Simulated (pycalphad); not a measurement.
Source of the numbers: pycalphad with the COST 507 light-alloy database (1999); pressure 1 atm. The data set is of 1999 and partly superseded. Kinetics are ignored, which matters at the lower temperatures.

Molar enthalpy of Cu-1.2Y (at.%) in equilibrium (SER reference):

```json
[
 {"T (K)": "2000", "H (kJ/mol)": "61.48", "phases": "liquid"},
 {"T (K)": "1925", "H (kJ/mol)": "59.12", "phases": "liquid"},
 {"T (K)": "1850", "H (kJ/mol)": "56.75", "phases": "liquid"},
 {"T (K)": "1775", "H (kJ/mol)": "54.39", "phases": "liquid"},
 {"T (K)": "1700", "H (kJ/mol)": "52.03", "phases": "liquid"},
 {"T (K)": "1625", "H (kJ/mol)": "49.66", "phases": "liquid"},
 {"T (K)": "1550", "H (kJ/mol)": "47.30", "phases": "liquid"},
 {"T (K)": "1475", "H (kJ/mol)": "44.94", "phases": "liquid"},
 {"T (K)": "1400", "H (kJ/mol)": "42.57", "phases": "liquid"},
 {"T (K)": "1375", "H (kJ/mol)": "41.79", "phases": "liquid"},
 {"T (K)": "1350", "H (kJ/mol)": "41.00", "phases": "liquid"},
 {"T (K)": "1325", "H (kJ/mol)": "33.86", "phases": "liquid + fcc"},
 {"T (K)": "1250", "H (kJ/mol)": "27.50", "phases": "fcc + liquid"},
 {"T (K)": "1175", "H (kJ/mol)": "24.50", "phases": "fcc + liquid"},
 {"T (K)": "1150", "H (kJ/mol)": "22.14", "phases": "fcc + CU6Y"},
 {"T (K)": "1125", "H (kJ/mol)": "21.41", "phases": "fcc + CU6Y"},
 {"T (K)": "1100", "H (kJ/mol)": "20.68", "phases": "fcc + CU6Y"},
 {"T (K)": "1025", "H (kJ/mol)": "18.52", "phases": "fcc + CU6Y"},
 {"T (K)": "950", "H (kJ/mol)": "16.38", "phases": "fcc + CU6Y"},
 {"T (K)": "875", "H (kJ/mol)": "14.26", "phases": "fcc + CU6Y"},
 {"T (K)": "800", "H (kJ/mol)": "12.17", "phases": "fcc + CU6Y"},
 {"T (K)": "725", "H (kJ/mol)": "10.10", "phases": "fcc + CU6Y"},
 {"T (K)": "650", "H (kJ/mol)": "8.06", "phases": "fcc + CU6Y"},
 {"T (K)": "575", "H (kJ/mol)": "6.04", "phases": "fcc + CU6Y"},
 {"T (K)": "500", "H (kJ/mol)": "4.06", "phases": "fcc + CU6Y"}
]
```

Cooling from 1350 K to 1150 K, across the freezing range, releases 18.9 kJ/mol, or 295 J/g. The slope is 31 J/(mol K) in the liquid and 29 J/(mol K) just below the solidus, where it includes any heat of precipitation. Liquidus 1342 K, solidus 1153 K. Changes were sought between steps of 25 K, so a narrower field can be missed.

Database names, with the compositions (at.%) that they take in these runs: CU6Y: Cu 85-87 Y 13-15.
